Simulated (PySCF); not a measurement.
C4H5BO2, SMILES C=CB1OCC1=O. Atoms are numbered in the order given.

```xyz
12

C     -0.5176     2.5566     0.0000
C      0.6076     1.8016     0.0000
B      0.4807     0.2707     0.0000
O      1.4693    -0.6959     0.0000
C      0.5553    -1.8463     0.0000
C     -0.6743    -0.8821     0.0000
O     -1.8674    -1.0836     0.0000
H     -1.5150     2.0831     0.0000
H     -0.4971     3.6600     0.0000
H      1.5928     2.3024     0.0000
H      0.6872    -2.4711    -0.9096
H      0.6872    -2.4711     0.9096
```

Coordinates come from a PBE-D3(BJ)/def2-SVP optimisation. The structure was generated by enumeration, and PubChem lists no compound with its InChIKey, so it may never have been made. One conformer was computed; it need not be the lowest.

Two levels are set side by side: PBE/pcSseg-1 (PySCF) and KT2/pcSseg-1 (PySCF). GIAO shifts against BF3 (¹¹B), H2O (¹⁷O), TMS (¹H), TMS (¹³C) at the same level; non-relativistic, no solvent, atoms listed together averaged. Differences are taken from unrounded values.

| quantity | KT2 | PBE | PBE minus KT2 |
|---|---|---|---|
| δ(¹³C) of C1 (ppm) | 151.8 | 161.6 | 9.8 |
| δ(¹³C) of C2 (ppm) | 133.4 | 143.2 | 9.8 |
| δ(¹¹B) of B3 (ppm) | 31.1 | 32.9 | 1.8 |
| δ(¹⁷O) of O4 (ppm) | 251.8 | 266.8 | 15.0 |
| δ(¹³C) of C5 (ppm) | 102.3 | 106.0 | 3.7 |
| δ(¹³C) of C6 (ppm) | 220.8 | 237.2 | 16.4 |
| δ(¹⁷O) of O7 (ppm) | 750.5 | 817.5 | 67.1 |
| δ(¹H) of H8, H9 (ppm) | 7.12 | 7.30 | 0.18 |
| δ(¹H) of H10 (ppm) | 6.80 | 7.05 | 0.25 |
| δ(¹H) of H11, H12 (ppm) | 5.86 | 5.90 | 0.04 |

Rough cost on one machine, each run with all the roots and properties that it gave: KT2 against PBE within a factor of 2.
